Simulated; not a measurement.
Subject: the energy of the reaction as written. Reaction: 2 cell B + 1/2 N2 (gas) → cell A. A negative value means that the right-hand side lies lower.

Cell A: a slab of TiN (rock salt, Fm-3m) cut along (100), 21 atoms, square cell of 4.25 Å (18.0 Å²), symmetry P4mm, 9.7 Å thick under 16 Å of vacuum, in-plane vectors held at the crystal's; planes from bottom to top: Ti2N2 × 5 | N, its two faces unlike (dipole correction applied); added, foreign or displaced atoms, above the top plane: N bound to 1 N at 1.35 Å; partly filled levels (a metallic host or states in the gap) with PBE; spin state with PBE: no moments, k-point mesh 7×7×1.
```yaml
crystal:
  lattice:
    - [4.24703, 0.00000, 0.00000]
    - [0.00000, 4.24703, 0.00000]
    - [0.00000, 0.00000, 25.59588]
  atoms:
    - { symbol: N, position: [0.00000, 0.50000, 0.31018] }
    - { symbol: Ti, position: [0.00000, 0.00000, 0.31750] }
    - { symbol: Ti, position: [0.50000, 0.50000, 0.31750] }
    - { symbol: N, position: [0.50000, 0.00000, 0.31083] }
    - { symbol: Ti, position: [0.00000, 0.50000, 0.39654] }
    - { symbol: N, position: [0.00000, 0.00000, 0.39466] }
    - { symbol: Ti, position: [0.50000, 0.00000, 0.39679] }
    - { symbol: N, position: [0.50000, 0.50000, 0.39466] }
    - { symbol: N, position: [0.00000, 0.50000, 0.47924] }
    - { symbol: Ti, position: [0.00000, 0.00000, 0.47688] }
    - { symbol: Ti, position: [0.50000, 0.50000, 0.47688] }
    - { symbol: N, position: [0.50000, 0.00000, 0.47884] }
    - { symbol: Ti, position: [0.00000, 0.50000, 0.55893] }
    - { symbol: N, position: [0.00000, 0.00000, 0.56239] }
    - { symbol: Ti, position: [0.50000, 0.00000, 0.56180] }
    - { symbol: N, position: [0.50000, 0.50000, 0.56239] }
    - { symbol: N, position: [0.00000, 0.50000, 0.63556] }
    - { symbol: Ti, position: [0.00000, 0.00000, 0.64543] }
    - { symbol: Ti, position: [0.50000, 0.50000, 0.64543] }
    - { symbol: N, position: [0.50000, 0.00000, 0.64616] }
    - { symbol: N, position: [0.00000, 0.50000, 0.68841] }
```

Cell B: a slab of TiN (rock salt, Fm-3m) cut along (100), 10 atoms, square cell of 3.00 Å (9.0 Å²), symmetry P4/mmm, 8.6 Å thick under 16 Å of vacuum, in-plane vectors held at the crystal's; planes from bottom to top: TiN × 5; all atoms within 0.5 Å of the crystal's sites, so no reconstruction; partly filled levels (a metallic host or states in the gap) with PBE; spin state with PBE: no moments, k-point mesh 10×10×1.
```xyz
10
Lattice="3.0031 0.0000 0.0000 0.0000 3.0031 0.0000 0.0000 0.0000 24.4941" Properties=species:S:1:pos:R:3 pbc="T T T"
Ti     0.0000     0.0000     8.1149
N      1.5016     1.5016     7.9359
N      0.0000     0.0000    10.1229
Ti     1.5016     1.5016    10.1186
Ti     0.0000     0.0000    12.2470
N      1.5016     1.5016    12.2470
N      0.0000     0.0000    14.3711
Ti     1.5016     1.5016    14.3755
Ti     0.0000     0.0000    16.3792
N      1.5016     1.5016    16.5582
```

Reference: an isolated N2 molecule (singlet) in a box of 11 × 11 × 13 Å.

All numbers come from an electronic-structure code, plane waves with PAW, the program's default PAW set, cutoff 420 eV, 500 eV for r2SCAN. The structures are at rest with PBE, within the held lattices; other levels are single points on them. Neutral cells; Fermi-Dirac smearing of at most 0.05 eV in the solids, energies taken to zero width. The lattices are those relaxed with PBE, so at other levels the solids can be strained, which adds to the spread. Larger cells are relaxed from a start prepared with the learned potential CHGNet till forces fall under 0.03 eV/Å, which some starts already meet. A dispersion term (D3(BJ), or D4 for r2SCAN) was computed beside these levels and is taken off wherever the name lacks it. Nuclei at rest; no vibrational terms. Cells are local rest points, mostly with their start's symmetry. No correction for cell size. Cell A has symmetry P4mm and got no random move, so less symmetric positions, which may lie lower, weren't tried.

Predict the value from r2SCAN.

1.42 eV, for 2 cell B + 1/2 N2 (gas) → cell A.

What do the other levels give, and how wide is the spread?


| Method | value (eV) | less r2SCAN |
|---|---|---|
| PBE | 1.55 | 0.13 |

The levels span 0.13 eV, from r2SCAN (1.42) to PBE (1.55).
